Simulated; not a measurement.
Output of an unnamed-code run (abridged):

```
WARN output.stress: scf.convergence.dr2_threshold = 1e-7 eV (the SCF's general default) is looser than the 1e-9 eV advised for a printed stress (1e-10 eV for …
WARN output.stress: scf.exx.energy_threshold = 1e-6 eV is looser than the 1e-7 eV advised for a stress under a hybrid functional (1e-8 eV for each atom of the …
WARN dft: RAYON_NUM_THREADS=1 ignored (pool sized by the plan → 1); use --threads N
Pseudopotentials: kind: paw
Pseudopotential: Cs, paw, valence charge 9
Pseudopotential: Tl, paw, valence charge 13
Pseudopotential: In, paw, valence charge 13
Pseudopotential: Cl, paw, valence charge 7
Crystal: 10 atoms, lattice volume = 356.557 Å³
Basis set: ecut = 420 eV, 6879 PW (Γ), exchange–correlation on 108×108×108 points (8 copies of the dense FFT grid, shifted against one another)
Bands: 53, of which v1, the nominal top of the filled ones, is band 43 counted from 1 (42 counted from 0)
Symmetry: 1 space group operations
Space group: P1 (ITA 1), of the structure as read, at distance tolerance 7.1e-5 Å
k-points: 8
PAW frozen core: Cs, regenerated for the run's functional, and the local potential with it
PAW frozen core: Tl, regenerated for the run's functional, and the local potential with it
PAW frozen core: In, regenerated for the run's functional, and the local potential with it
PAW frozen core: Cl, regenerated for the run's functional, and the local potential with it
Initial density: superposition of atomic densities (neutral atoms: chi_scale 0, normalization atom), corrected by the library's trained network
Initial wavefunctions: pseudopotential atomic-orbital guess
Eigensolver: davidson
Functional: x = pbe(κ = 0.804, μ = 0.2195149727645171), c = pbe(β = 0.06672455060314922), warm-up for x = pbe(κ = 0.804, μ = 0.2195149727645171) + 0.25 (exact − pbe) at short range (hse, ω = 0.20786987370883472 Å⁻¹), c = pbe(β = [...]
   [... inner SCF lines left out ...]
SCF 1 stopped early in 3 iterations: F = -34875.340849 eV  dr2 = 5.19e-5
Functional: x = pbe(κ = 0.804, μ = 0.2195149727645171) + 0.25 (exact − pbe) at short range (hse, ω = 0.20786987370883472 Å⁻¹), c = pbe(β = 0.06672455060314922); HSE06 as pw.x's `hse` composes it (authors' and Libxc's form: `xc: wpbeh`)
Exchange kernel: α = 0.2500, screened, ω = 0.2079 Å⁻¹, Wigner–Seitz truncation, v(0) = 1026.1644 eV·Å³, q-mesh 2×2×2, nearest image of the exchange supercell L = 15.92 Å, pair-density grid 30×30×30, without the augmentation charges, whose exchange [...]
SCF 2 stopped early in 6 iterations: F = -34897.085535 eV  dr2 = 4.66e-6
hybrid outer 1: dexx = +1.912e-2 eV, tail = 3.20e-5 eV
Exchange kernel: α = 0.2500, screened, ω = 0.2079 Å⁻¹, Wigner–Seitz truncation, v(0) = 1026.1644 eV·Å³, q-mesh 2×2×2, nearest image of the exchange supercell L = 15.92 Å, pair-density grid 30×30×30, without the augmentation charges, whose exchange [...]
SCF 3 converged in 5 iterations: F = -34897.085166 eV  dr2 = 1.75e-9
hybrid outer 2: dexx = +4.015e-7 eV, tail = 8.97e-9 eV, Δε = 4.41e-3 eV (about 9.10e-5 eV left of the loop's levels), ΔF = 1.33e-2 eV/Å (tail 1.09e-3)
Exchange kernel: α = 0.2500, screened, ω = 0.2079 Å⁻¹, Wigner–Seitz truncation, v(0) = 1026.1644 eV·Å³, q-mesh 2×2×2, nearest image of the exchange supercell L = 15.92 Å, pair-density grid 30×30×30, without the augmentation charges, whose exchange [...]
SCF 4 converged in 2 iterations: F = -34897.085166 eV  dr2 = 8.37e-11
hybrid outer 3: dexx = +2.145e-10 eV, tail = 1.82e-10 eV, Δε = 4.07e-5 eV (about 7.11e-6 eV left of the loop's levels), ΔF = 7.09e-5 eV/Å (tail 1.52e-4)
hybrid SCF converged: 3 outer / 13 inner (+3 warm-up), last move |dexx| = 2.14e-10 eV, tail = 1.82e-10 eV
Stability not checked (fock_operator)
Free energy (F): -34897.085166 eV
Frozen-core exchange: fock
Harris-Foulkes:  -34897.085166 eV  (|F-HF|=2.18e-11)
Internal energy: -34897.085166 eV  (E = F + TS)
E sigma→0 (E₀):  -34897.085166 eV
Fermi energy:    3.456842 eV
--- Per-component energies (eV) ---
  E_band       = -550.355266
  E_kinetic    = 1826.796992
  E_local      = -5413.151436  (includes V_loc(G=0)·N_el)
  E_nonlocal   = 918.012052
  E_hartree    = 2038.888325
  E_xc         = -1149.789050
  E_vxc        = -978.789539  (∫ρ·V_xc dr)
  E_exx        = -184.444381  (= α·E_x^exact, valence–valence)
  E_paw        = -28537.306575  (= ΣΔE_a)
  E_vpaw       = -612.111966  (= ΣTr[D̂ρ^β])
  E_aug_tail   = 0.000598  (compensation charges beyond the density's cutoff)
  E_ewald      = -4396.124349
  E_core_change = 0.032656  (= ΣΔE_core)
  E_smearing   = -0.000000  (= −TS)
  E_closure    = 0.000000  (closes the sum)
  Σ components = -34897.085166   (vs F -34897.085166, Δ=0.00e0)
--- Forces (eV/Å), atoms counted from 1 ---
  atom   1  Cs    -0.05604173    -0.01693111     0.01914894
  atom   2  Cs     0.05225296     0.00366734     0.03770238
  atom   3  Tl     0.12446373     0.05876413    -0.18216763
  atom   4  In    -0.83855909     0.49187587     0.90885567
  atom   5  Cl     0.35519898     0.08998111     0.06905954
  atom   6  Cl     0.44392553     0.04269399     0.10931534
  atom   7  Cl     0.02046323    -0.49611632     0.17812646
  atom   8  Cl    -0.02907815    -0.35357837     0.02098880
  atom   9  Cl    -0.07441111     0.16528510    -0.54645446
  atom  10  Cl     0.00177998     0.01436055    -0.61458361
  max |Σ_I F_I| component: 8.58e-6 eV/Å
--- Stress (GPa, compression-positive) ---
       -0.182088       0.051161      -0.064497
        0.051161      -0.241303       0.083242
       -0.064497       0.083242      -0.048761
  P = ⅓ Tr σ = -0.1574 GPa (-1.574 kbar)
  The stress holds the Pulay correction. Without it, at fixed plane waves, as pw.x and ABINIT print it: P = -0.1672 GPa
--- Band table (eV; the first three rows and the last of 8) ---
  k-point 0: bands = ["-19.8382", "-19.8269", "-14.3119", "-14.2465", "-13.8698", "-13.3039", "-13.2885", "-13.2881", "-13.1899", "-13.1332", "-13.0776", "-12.2882", "-12.2753", "-8.9206", "-8.9202", "-8.9162", "-8.9128", "-8.9122", "-5.7185", [...]
  k-point 1: bands = ["-19.8371", "-19.8276", "-14.3129", "-14.2504", "-13.8400", "-13.3097", "-13.2887", "-13.2880", "-13.2234", "-13.1360", "-13.0812", "-12.2855", "-12.2725", "-8.9329", "-8.9313", "-8.9200", "-8.9165", "-8.9126", "-5.6910", [...]
  k-point 2: bands = ["-19.8370", "-19.8276", "-14.3160", "-14.2476", "-13.8378", "-13.3101", "-13.2889", "-13.2880", "-13.2298", "-13.1538", "-13.0557", "-12.2851", "-12.2761", "-8.9327", "-8.9313", "-8.9199", "-8.9166", "-8.9126", "-5.6912", [...]
  k-point 7: bands = ["-19.8371", "-19.8275", "-14.3153", "-14.2481", "-13.8398", "-13.3067", "-13.2886", "-13.2883", "-13.2158", "-13.1687", "-13.0592", "-12.2862", "-12.2720", "-8.9334", "-8.9313", "-8.9202", "-8.9168", "-8.9125", "-5.6877", [...]
```

The structure:

```xyz
10
Lattice="0.0000 5.6282 5.6282 5.6282 0.0000 5.6282 5.6282 5.6282 0.0000" Properties=species:S:1:pos:R:3 pbc="T T T"
Cs     8.5461     8.5451     8.4204
Cs     2.6969     2.7805     2.7295
Tl     5.6028     5.6056     5.7297
In     0.0695    -0.0305    -0.0342
Cl     2.5119     5.6193     5.6837
Cl     8.6627     5.6057     5.5263
Cl     5.5914     2.6004     5.5450
Cl     5.6193     8.7665     5.6207
Cl     5.6585     5.5369     2.6323
Cl     5.6943     5.6241     8.8001
```

### Question
What input produced this log?

### Answer
Other spellings and defaults could give the same log, and not every line can be read from it. The input that was run (DFT, HSE06, plane waves, default PAW files made with PBE):

Input for the unnamed code:
```yaml
crystal:
  lattice:
    - [0.000000, 5.628160, 5.628160]
    - [5.628160, 0.000000, 5.628160]
    - [5.628160, 5.628160, 0.000000]
  atoms:
    - { symbol: Cs, position_ang: [8.546130, 8.545066, 8.420352] }
    - { symbol: Cs, position_ang: [2.696947, 2.780457, 2.729489] }
    - { symbol: Tl, position_ang: [5.602833, 5.605563, 5.729653] }
    - { symbol: In, position_ang: [0.069519, -0.030505, -0.034174] }
    - { symbol: Cl, position_ang: [2.511910, 5.619284, 5.683687] }
    - { symbol: Cl, position_ang: [8.662706, 5.605653, 5.526273] }
    - { symbol: Cl, position_ang: [5.591357, 2.600384, 5.545032] }
    - { symbol: Cl, position_ang: [5.619268, 8.766529, 5.620691] }
    - { symbol: Cl, position_ang: [5.658490, 5.536883, 2.632341] }
    - { symbol: Cl, position_ang: [5.694274, 5.624119, 8.800095] }
basis:
  ecutwfc: 420.0
kpoints:
  mp_grid:
    grid: [2, 2, 2]
hamiltonian:
  xc: hse06
  pseudopotentials:
    kind: paw
scf:
  occupations:
    method: fermi_dirac
    width: 0.02
output:
  forces: true
  eigenvalues: true
  stress: true
```

The starting cell comes from a database of computed structures (which also holds hypothetical and non-ambient phases and stackings), without a prior relaxation at this level. Its atoms were displaced at random from the sites of space group no. 225. Spin-orbit coupling is off. Forces in this geometry exceed 1 eV/Å. The unnamed code's pressure includes its estimate of the finite-basis (Pulay) stress.

The unnamed code is an electronic-structure program.
